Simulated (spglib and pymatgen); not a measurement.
## MgNi$_{2}$P in Pnma

Space group Pnma (No. 62); a = 6.3920 Å, b = 6.2875 Å, c = 4.9822 Å, α = β = γ = 90.00°

```
atom  site  symmetry       x       y       z
----  ----  --------  ------  ------  ------
Mg      4c       .m.  0.0189  0.7500  0.3729
Ni      8d         1  0.3258  0.0535  0.4007
P       4c       .m.  0.1263  0.2500  0.1234
```

Problem. Generate every atomic position in the conventional cell.

Solution. 16 atoms, in fractional coordinates:

```csv
atom,x,y,z
Mg,0.0189,0.7500,0.3729
Mg,0.4811,0.2500,0.8729
Mg,0.5189,0.7500,0.1271
Mg,0.9811,0.2500,0.6271
Ni,0.1742,0.5535,0.9007
Ni,0.1742,0.9465,0.9007
Ni,0.3258,0.0535,0.4007
Ni,0.3258,0.4465,0.4007
Ni,0.6742,0.5535,0.5993
Ni,0.6742,0.9465,0.5993
Ni,0.8258,0.0535,0.0993
Ni,0.8258,0.4465,0.0993
P,0.1263,0.2500,0.1234
P,0.3737,0.7500,0.6234
P,0.6263,0.2500,0.3766
P,0.8737,0.7500,0.8766
```

Coordinates from mp-17942 of the Materials Project (computed, not measured). By spglib and pymatgen, symprec 0.01 Å.
